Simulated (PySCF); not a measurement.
Gas-phase reaction: Si2N + 3 F2 → 2 SiF3 + N

Method: PySCF energies (xtb for GFN2) plus ideal-gas RRHO corrections (1 bar). Table values come from the NASA 1993 polynomials. After a fit of one offset per element over all species, the range-separated, M06-2X, PBE0/def2-QZVP and CCSD(T)/def2-TZVPP enthalpies, where run, lie to one side of the table for Si2N (-17 kJ/mol), SiF3 (+99 kJ/mol): a fault of the table's entry, another state or a shared error of the levels is possible; this was not checked at source. † marks an energy on the PBE0/def2-TZVP geometry and frequencies; other levels use their own. Open shells (unrestricted): Si2N (multiplicity 2, electronic degeneracy 4), SiF3 (multiplicity 2), N (multiplicity 4); the rest are closed-shell singlets. GFN2 has no spin-polarisation term. Spin-orbit splitting is ignored; it lowers the true energy and changes the entropy of Si2N. For this reaction the table lies outside the span of B3LYP, M06-2X, PBE0, r2SCAN, ωB97M-V, ωB97X-V in their largest bases here; which side is off was not settled. The harmonic model lacks anharmonicity and excited electronic states, which grow with temperature; levels with a mode under 35 cm⁻¹ are left out. The table's entry may be an old estimate for Si2N, SiF3 (not checked at source).

| level | ΔH°(298 K), kJ | minus table | ΔG°(2500 K), kJ |
|---|---|---|---|
| table | -2095.5 | - | -1742.3 |
| BLYP/def2-TZVP† | -1707.9 | 387.6 | -1368.7 |
| GFN2-xTB | -1098.8 | 996.7 | -763.0 |
| M06-2X/def2-TZVP† | -1968.6 | 126.9 | -1629.4 |
| PBE/def2-SVP | -1615.4 | 480.1 | -1286.2 |
| PBE0/def2-QZVP† | -1892.0 | 203.5 | -1552.7 |
| r2SCAN/def2-TZVP† | -1919.8 | 175.7 | -1580.5 |
| LDA/def2-TZVP† | -1756.5 | 339.0 | -1417.2 |
| ωB97M-V/def2-TZVP† | -1865.5 | 230.0 | -1526.2 |
